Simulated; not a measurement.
Level of theory: PBE-D3(BJ)/def2-SVP run with an electronic-structure code. No frequencies were computed at this level.

Input for the program:
```yaml
crystal:
  periodic: [false, false, false]
  atoms:
    - { symbol: Zr, position_ang: [0.193212, 0.12202, 0.086876] }
    - { symbol: O, position_ang: [1.991642, -0.108458, 0.6242] }
    - { symbol: H, position_ang: [2.623803, 0.617447, 0.53063] }
    - { symbol: O, position_ang: [-0.294676, -1.451415, -0.841518] }
    - { symbol: H, position_ang: [0.380528, -2.093084, -1.101294] }
    - { symbol: O, position_ang: [-1.052581, 0.326268, 1.494639] }
    - { symbol: H, position_ang: [-1.648518, -0.397698, 1.731024] }
    - { symbol: O, position_ang: [0.135184, 1.722224, -0.919493] }
    - { symbol: H, position_ang: [-0.569364, 2.36772, -0.770252] }
basis:
  gaussian: { orbitals: def2-svp }
hamiltonian:
  xc: pbe
  dispersion: d3bj
relax:
  max_steps: 150
```

Output:

```
Functional definition: PBE
1082 factors; their error is unknown
mean field evaluation 1: about -9503.3765 eV, gradient 1.1e2 eV
mean field evaluation 2: about -9375.8459 eV, gradient 2.7e2 eV
mean field evaluation 4: about -9525.1522 eV, gradient 1.1e1 eV
mean field evaluation 8: about -9525.4846 eV, gradient 2.4e-1 eV
mean field evaluation 16: about -9525.4594 eV, gradient 5.0e-5 eV
mean field -9525.45939254 eV, -350.0541760876 hartree, gradient 5.0e-5 eV, S^2 0.000000; 0 other end points of the search recorded, 0 dependent functions left out
reference -9525.45947587 eV, -350.0541791500 hartree; 24, 24 occupied and 83, 83 virtual orbitals, 1082 factors
relax step   1: F+E_penalty+E_count = -9525.61332988 eV  Δ(F+E_penalty+E_count) = +0.000e0 eV  max|allowed force component| = 2.097e0 eV/Å  Δτ_max = 0.0000 Å  (26 SCF iters, accepted)
these checks for a lower state are left out or cut short: starts, cluster_reference, orbital_swaps, neighbouring_geometries, increment
1082 factors; their error is unknown
mean field -9525.95623760 eV, -350.0724348067 hartree, gradient 7.6e-6 eV, S^2 0.000000; 0 other end points of the search recorded, 0 dependent functions left out
reference -9525.95632279 eV, -350.0724379373 hartree; 24, 24 occupied and 83, 83 virtual orbitals, 1082 factors
relax step   2: F+E_penalty+E_count = -9526.10339197 eV  Δ(F+E_penalty+E_count) = -4.901e-1 eV  max|allowed force component| = 2.460e-1 eV/Å  Δτ_max = 0.1353 Å  (32 SCF iters, accepted)
these checks for a lower state are left out or cut short: starts, cluster_reference, orbital_swaps, neighbouring_geometries, increment
1082 factors; their error is unknown
mean field evaluation 32: about -9525.9935 eV, gradient 1.5e-5 eV
mean field -9525.99349690 eV, -350.0738040609 hartree, gradient 1.5e-5 eV, S^2 0.000000; 0 other end points of the search recorded, 0 dependent functions left out
reference -9525.99358244 eV, -350.0738072044 hartree; 24, 24 occupied and 83, 83 virtual orbitals, 1082 factors
relax step   3: F+E_penalty+E_count = -9526.13992922 eV  Δ(F+E_penalty+E_count) = -3.654e-2 eV  max|allowed force component| = 2.915e-1 eV/Å  Δτ_max = 0.0372 Å  (26 SCF iters, accepted)
these checks for a lower state are left out or cut short: starts, cluster_reference, orbital_swaps, neighbouring_geometries, increment
1082 factors; their error is unknown
mean field -9526.07956346 eV, -350.0769669484 hartree, gradient 2.7e-5 eV, S^2 0.000000; 0 other end points of the search recorded, 0 dependent functions left out
reference -9526.07964942 eV, -350.0769701076 hartree; 24, 24 occupied and 83, 83 virtual orbitals, 1082 factors
relax step   4: F+E_penalty+E_count = -9526.22375437 eV  Δ(F+E_penalty+E_count) = -8.383e-2 eV  max|allowed force component| = 2.161e-1 eV/Å  Δτ_max = 0.2000 Å  (30 SCF iters, accepted)
these checks for a lower state are left out or cut short: starts, cluster_reference, orbital_swaps, neighbouring_geometries, increment
1082 factors; their error is unknown
mean field -9526.11745798 eV, -350.0783595465 hartree, gradient 1.2e-5 eV, S^2 0.000000; 0 other end points of the search recorded, 0 dependent functions left out
reference -9526.11754443 eV, -350.0783627234 hartree; 24, 24 occupied and 83, 83 virtual orbitals, 1082 factors
relax step   5: F+E_penalty+E_count = -9526.26041542 eV  Δ(F+E_penalty+E_count) = -3.666e-2 eV  max|allowed force component| = 5.823e-2 eV/Å  Δτ_max = 0.2000 Å  (32 SCF iters, accepted)
these checks for a lower state are left out or cut short: starts, cluster_reference, orbital_swaps, neighbouring_geometries, increment
1082 factors; their error is unknown
mean field -9526.10599468 eV, -350.0779382781 hartree, gradient 1.7e-5 eV, S^2 0.000000; 0 other end points of the search recorded, 0 dependent functions left out
reference -9526.10608091 eV, -350.0779414468 hartree; 24, 24 occupied and 83, 83 virtual orbitals, 1082 factors
relax step   6: F+E_penalty+E_count = -9526.24826149 eV  Δ(F+E_penalty+E_count) = +1.215e-2 eV  max|allowed force component| = 2.099e-1 eV/Å  Δτ_max = 0.2000 Å  (30 SCF iters, rejected (line search))
these checks for a lower state are left out or cut short: starts, cluster_reference, orbital_swaps, neighbouring_geometries, increment
1082 factors; their error is unknown
mean field -9526.12387661 eV, -350.0785954269 hartree, gradient 2.0e-5 eV, S^2 0.000000; 0 other end points of the search recorded, 0 dependent functions left out
reference -9526.12396313 eV, -350.0785986063 hartree; 24, 24 occupied and 83, 83 virtual orbitals, 1082 factors
relax step   7: F+E_penalty+E_count = -9526.26611680 eV  Δ(F+E_penalty+E_count) = -5.701e-3 eV  max|allowed force component| = 4.257e-1 eV/Å  Δτ_max = 0.0978 Å  (27 SCF iters, accepted)
these checks for a lower state are left out or cut short: starts, cluster_reference, orbital_swaps, neighbouring_geometries, increment
1082 factors; their error is unknown
mean field evaluation 64: about -9526.0066 eV, gradient 7.2e0 eV
mean field -9526.13714697 eV, -350.0790831036 hartree, gradient 1.2e-5 eV, S^2 0.000000; 0 other end points of the search recorded, 0 dependent functions left out
reference -9526.13723338 eV, -350.0790862789 hartree; 24, 24 occupied and 83, 83 virtual orbitals, 1082 factors
relax step   8: F+E_penalty+E_count = -9526.27900105 eV  Δ(F+E_penalty+E_count) = -1.288e-2 eV  max|allowed force component| = 6.899e-2 eV/Å  Δτ_max = 0.0998 Å  (26 SCF iters, accepted)
these checks for a lower state are left out or cut short: starts, cluster_reference, orbital_swaps, neighbouring_geometries, increment
1082 factors; their error is unknown
mean field -9526.14490069 eV, -350.0793680473 hartree, gradient 4.8e-5 eV, S^2 0.000000; 0 other end points of the search recorded, 0 dependent functions left out
reference -9526.14498660 eV, -350.0793712047 hartree; 24, 24 occupied and 83, 83 virtual orbitals, 1082 factors
relax step   9: F+E_penalty+E_count = -9526.28659514 eV  Δ(F+E_penalty+E_count) = -7.594e-3 eV  max|allowed force component| = 4.849e-2 eV/Å  Δτ_max = 0.1202 Å  (28 SCF iters, accepted)
these checks for a lower state are left out or cut short: starts, cluster_reference, orbital_swaps, neighbouring_geometries, increment
1082 factors; their error is unknown
mean field -9526.12162861 eV, -350.0785128141 hartree, gradient 8.1e-6 eV, S^2 0.000000; 0 other end points of the search recorded, 0 dependent functions left out
reference -9526.12171485 eV, -350.0785159834 hartree; 24, 24 occupied and 83, 83 virtual orbitals, 1082 factors
relax step  10: F+E_penalty+E_count = -9526.26286748 eV  Δ(F+E_penalty+E_count) = +2.373e-2 eV  max|allowed force component| = 9.363e-1 eV/Å  Δτ_max = 0.1119 Å  (28 SCF iters, rejected (line search))
these checks for a lower state are left out or cut short: starts, cluster_reference, orbital_swaps, neighbouring_geometries, increment
1082 factors; their error is unknown
mean field -9526.14705712 eV, -350.0794472948 hartree, gradient 1.2e-5 eV, S^2 0.000000; 0 other end points of the search recorded, 0 dependent functions left out
reference -9526.14714303 eV, -350.0794504519 hartree; 24, 24 occupied and 83, 83 virtual orbitals, 1082 factors
relax step  11: F+E_penalty+E_count = -9526.28847509 eV  Δ(F+E_penalty+E_count) = -1.880e-3 eV  max|allowed force component| = 4.160e-2 eV/Å  Δτ_max = 0.0529 Å  (27 SCF iters, accepted)
these checks for a lower state are left out or cut short: starts, cluster_reference, orbital_swaps, neighbouring_geometries, increment
1082 factors; their error is unknown
mean field -9526.14686907 eV, -350.0794403840 hartree, gradient 5.9e-5 eV, S^2 0.000000; 0 other end points of the search recorded, 0 dependent functions left out
reference -9526.14695516 eV, -350.0794435478 hartree; 24, 24 occupied and 83, 83 virtual orbitals, 1082 factors
relax step  12: F+E_penalty+E_count = -9526.28824209 eV  Δ(F+E_penalty+E_count) = +2.330e-4 eV  max|allowed force component| = 1.432e-1 eV/Å  Δτ_max = 0.0475 Å  (23 SCF iters, rejected (line search))
these checks for a lower state are left out or cut short: starts, cluster_reference, orbital_swaps, neighbouring_geometries, increment
1082 factors; their error is unknown
mean field evaluation 96: about -9526.1565 eV, gradient 2.2e0 eV
mean field -9526.14741303 eV, -350.0794603741 hartree, gradient 3.8e-5 eV, S^2 0.000000; 0 other end points of the search recorded, 0 dependent functions left out
reference -9526.14749899 eV, -350.0794635331 hartree; 24, 24 occupied and 83, 83 virtual orbitals, 1082 factors
relax step  13: F+E_penalty+E_count = -9526.28888102 eV  Δ(F+E_penalty+E_count) = -4.059e-4 eV  max|allowed force component| = 1.741e-3 eV/Å  Δτ_max = 0.0213 Å  (23 SCF iters, accepted)
these checks for a lower state are left out or cut short: starts, cluster_reference, orbital_swaps, neighbouring_geometries, increment
1082 factors; their error is unknown
mean field -9526.14746134 eV, -350.0794621496 hartree, gradient 3.9e-5 eV, S^2 0.000000; 0 other end points of the search recorded, 0 dependent functions left out
reference -9526.14754738 eV, -350.0794653113 hartree; 24, 24 occupied and 83, 83 virtual orbitals, 1082 factors
relax step  14: F+E_penalty+E_count = -9526.28892368 eV  Δ(F+E_penalty+E_count) = -4.266e-5 eV  max|allowed force component| = 2.593e-2 eV/Å  Δτ_max = 0.0162 Å  (23 SCF iters, accepted)
these checks for a lower state are left out or cut short: starts, cluster_reference, orbital_swaps, neighbouring_geometries, increment
1082 factors; their error is unknown
mean field -9526.14747639 eV, -350.0794627027 hartree, gradient 9.4e-6 eV, S^2 0.000000; 0 other end points of the search recorded, 0 dependent functions left out
reference -9526.14756241 eV, -350.0794658639 hartree; 24, 24 occupied and 83, 83 virtual orbitals, 1082 factors
relax step  15: F+E_penalty+E_count = -9526.28893555 eV  Δ(F+E_penalty+E_count) = -1.187e-5 eV  max|allowed force component| = 1.066e-2 eV/Å  Δτ_max = 0.0039 Å  (22 SCF iters, accepted)
these checks for a lower state are left out or cut short: starts, cluster_reference, orbital_swaps, neighbouring_geometries, increment
1082 factors; their error is unknown
mean field -9526.14748166 eV, -350.0794628962 hartree, gradient 6.4e-6 eV, S^2 0.000000; 0 other end points of the search recorded, 0 dependent functions left out
reference -9526.14756768 eV, -350.0794660574 hartree; 24, 24 occupied and 83, 83 virtual orbitals, 1082 factors
relax step  16: F+E_penalty+E_count = -9526.28894435 eV  Δ(F+E_penalty+E_count) = -8.806e-6 eV  max|allowed force component| = 2.673e-4 eV/Å  Δτ_max = 0.0024 Å  (22 SCF iters, accepted)
1082 factors; their error is unknown
mean field evaluation 128: about -9526.1712 eV, gradient 2.0e-1 eV
mean field -9526.14748166 eV, -350.0794628962 hartree, gradient 6.4e-6 eV, S^2 0.000000; 1 other end points of the search recorded, 0 dependent functions left out
reference -9526.14756768 eV, -350.0794660574 hartree; 24, 24 occupied and 83, 83 virtual orbitals, 1082 factors
Total energy: -9526.28903038 eV, -350.0846647157 hartree
Atom 0 at     0.195476     0.122719     0.092663 Å, force     0.000046     0.000102    -0.000027 eV/Å
Atom 1 at     2.012540     0.285631     0.748955 Å, force    -0.000267     0.000167    -0.000012 eV/Å
Atom 2 at     2.915710     0.369556     1.076263 Å, force     0.000220    -0.000112    -0.000032 eV/Å
Atom 3 at     0.059335    -1.435630    -1.052767 Å, force     0.000116     0.000188     0.000206 eV/Å
Atom 4 at    -0.005791    -2.210593    -1.622925 Å, force    -0.000095    -0.000202    -0.000115 eV/Å
Atom 5 at    -1.018433    -0.069272     1.592179 Å, force     0.000037    -0.000148    -0.000090 eV/Å
Atom 6 at    -1.622004    -0.166973     2.337870 Å, force    -0.000035     0.000067    -0.000037 eV/Å
Atom 7 at    -0.271505     1.710207    -0.917683 Å, force    -0.000080    -0.000207     0.000218 eV/Å
Atom 8 at    -0.506098     2.499379    -1.419744 Å, force     0.000059     0.000144    -0.000111 eV/Å
Dipole moment:    -0.000053     0.000143     0.000287 e Å
```

Cost: very roughly 50 core-seconds.
